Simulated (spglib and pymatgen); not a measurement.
Input:

```yaml
crystal:
  lattice:
    - [8.16377, 0.00000, 0.00000]
    - [0.00000, 8.16377, 0.00000]
    - [0.00000, 0.00000, 6.24676]
  atoms:
    - { symbol: Cs, position: [0.50000, 0.50000, 0.00000] }
    - { symbol: Cs, position: [0.00000, 0.00000, 0.00000] }
    - { symbol: Cs, position: [0.18451, 0.68451, 0.50000] }
    - { symbol: Cs, position: [0.81549, 0.31549, 0.50000] }
    - { symbol: Cs, position: [0.31549, 0.18451, 0.50000] }
    - { symbol: Cs, position: [0.68451, 0.81549, 0.50000] }
    - { symbol: H, position: [0.50000, 0.50000, 0.50000] }
    - { symbol: H, position: [0.00000, 0.00000, 0.50000] }
    - { symbol: H, position: [0.60208, 0.10208, 0.81498] }
    - { symbol: H, position: [0.39792, 0.89792, 0.18502] }
    - { symbol: H, position: [0.89792, 0.60208, 0.81498] }
    - { symbol: H, position: [0.10208, 0.39792, 0.18502] }
    - { symbol: H, position: [0.39792, 0.89792, 0.81498] }
    - { symbol: H, position: [0.60208, 0.10208, 0.18502] }
    - { symbol: H, position: [0.10208, 0.39792, 0.81498] }
    - { symbol: H, position: [0.89792, 0.60208, 0.18502] }
    - { symbol: Pt, position: [0.50000, 0.00000, 0.00000] }
    - { symbol: Pt, position: [0.00000, 0.50000, 0.00000] }
```

What is the symmetry of this crystal? Give space group, standard cell and sites.

Tetragonal, point group 4/mmm, Pearson symbol tP18; the primitive cell holds 18 atoms. Sites, in one of the equivalent choices of origin:

Space group P4/mbm (No. 127); a = b = 8.1638 Å, c = 6.2468 Å, α = β = γ = 90.00°

```
atom  site  symmetry       x       y       z
----  ----  --------  ------  ------  ------
Cs      2a     4/m..  0.0000  0.0000  0.0000
Cs      4h      m.2m  0.3155  0.1845  0.5000
H       2b     4/m..  0.5000  0.5000  0.5000
H       8k       ..m  0.1021  0.3979  0.1850
Pt      2d      m.mm  0.0000  0.5000  0.0000
```

Coordinates from mp-643005 of the Materials Project (computed, not measured). (spglib and pymatgen; tolerance 0.01 Å.)
